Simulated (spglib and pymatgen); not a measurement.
Space group P4/mcc (No. 124); a = b = 6.631 Å, c = 6.930 Å, α = β = γ = 90.00°

| atom | site | symmetry | x | y | z |
|---|---|---|---|---|---|
| Ta | 2a | 422 | 0.0000 | 0.0000 | 0.2500 |
| Te | 8m | m.. | 0.3209 | 0.1379 | 0.0000 |

**Question.** Describe the stacking of atomic layers parallel to (101) and the surface mesh of an ideal cut.

**Answer.** Surface mesh 6.631 Å × 9.592 Å, angle 90.0°, area 63.60 Å². The stacking repeats (up to a lateral shift) every 4.791 Å. Layers (atoms within 0.1 Å grouped), per mesh:

```json
[
 {"layer": "1", "height (Å)": "0.00", "atoms": "Te", "gap to next (Å)": "0.20"},
 {"layer": "2", "height (Å)": "0.20", "atoms": "Te", "gap to next (Å)": "0.34"},
 {"layer": "3", "height (Å)": "0.54", "atoms": "Ta", "gap to next (Å)": "0.34"},
 {"layer": "4", "height (Å)": "0.88", "atoms": "Te", "gap to next (Å)": "0.20"},
 {"layer": "5", "height (Å)": "1.07", "atoms": "Te", "gap to next (Å)": "1.32"},
 {"layer": "6", "height (Å)": "2.40", "atoms": "Te", "gap to next (Å)": "0.20"},
 {"layer": "7", "height (Å)": "2.59", "atoms": "Te", "gap to next (Å)": "0.34"},
 {"layer": "8", "height (Å)": "2.93", "atoms": "Ta", "gap to next (Å)": "0.34"},
 {"layer": "9", "height (Å)": "3.27", "atoms": "Te", "gap to next (Å)": "0.20"},
 {"layer": "10", "height (Å)": "3.47", "atoms": "Te", "gap to next (Å)": "1.32"}
]
```

Coordinates from mp-22817 of the Materials Project (computed, not measured). Analysis: spglib and pymatgen, 0.01 Å.
